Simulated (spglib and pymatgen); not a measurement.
## NaH3(SeO3)2: one structure

NaH₃(SeO₃)₂: monoclinic, a = 5.8404 Å, b = 4.8874 Å, c = 11.8919 Å, α = 90.00°, β = 117.97°, γ = 90.00°.

Task: Compute d for (122) and (101) and their interplanar angle.

Result: d(122) = 1.904 Å, d(101) = 3.954 Å, angle between normals 52.1°; both lie in the zone [2 1 -2].

Task: Give the spacings of the planes (023) and (-2 1 2) and the angle between them.

Result: d(023) = 2.004 Å, d(-2 1 2) = 2.506 Å, angle between normals 64.4°; both lie in the zone [1 -6 4].

Task: Give the spacings of the planes (312) and (001) and the angle between them.

Result: d(312) = 1.386 Å, d(001) = 10.503 Å, angle between normals 50.0°; both lie in the zone [1 -3 0].

The structure is the DFT-relaxed one (GGA, GGA+U or r2SCAN) of Materials Project entry mp-1220990. By spglib and pymatgen, symprec 0.01 Å.
